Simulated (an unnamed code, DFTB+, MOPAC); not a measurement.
System: C3H9O (charge +1, singlet). SMILES: CC(C)[OH2+]

Atoms: O1, C2, H3, H4, C5, C6, H7, H8, H9, H10, H11, H12, H13. Bonds: O1-C2, O1-H3, O1-H13, C2-H4, C2-C5, C2-C6, C5-H7, C5-H9, C5-H11, C6-H8, C6-H10, C6-H12.

Bond lengths (Å) and angles (degrees) optimised at AM1 with MOPAC; SCC-DFTB with DFTB+; PBE/6-31G* with the unnamed code, each started from the B3LYP-D3(BJ)/def2-TZVP structure (unnamed code) of the last column. A row stands for all coordinates that are equal there; 10 of 19 kinds are shown. 6-31G* holds six Cartesian d functions. No wavenumbers were computed at SCC-DFTB, PBE/6-31G*, so these may be saddle points.

| coordinate | AM1 | SCC-DFTB | PBE/6-31G* | B3LYP-D3(BJ)/def2-TZVP |
|---|---|---|---|---|
| O1-C2 | 1.573 | 1.550 | 1.627 | 1.622 |
| O1-H3 | 0.990 | 0.977 | 0.990 | 0.975 |
| C2-H4 | 1.122 | 1.115 | 1.102 | 1.088 |
| C2-C5 | 1.496 | 1.501 | 1.505 | 1.497 |
| C5-H7 | 1.119 | 1.096 | 1.101 | 1.089 |
| C5-H9 | 1.118 | 1.096 | 1.103 | 1.091 |
| C5-H11 | 1.123 | 1.095 | 1.105 | 1.093 |
| O1-C2-C5 | 103.3 | 106.2 | 104.1 | 104.3 |
| C5-C2-C6 | 116.1 | 115.4 | 117.4 | 117.4 |
| C2-O1-H3 | 110.2 | 112.5 | 111.4 | 113.6 |

Mean signed difference of all 12 bond lengths from B3LYP-D3(BJ)/def2-TZVP: AM1 0.016 Å, SCC-DFTB 0.000 Å, PBE/6-31G* 0.012 Å.
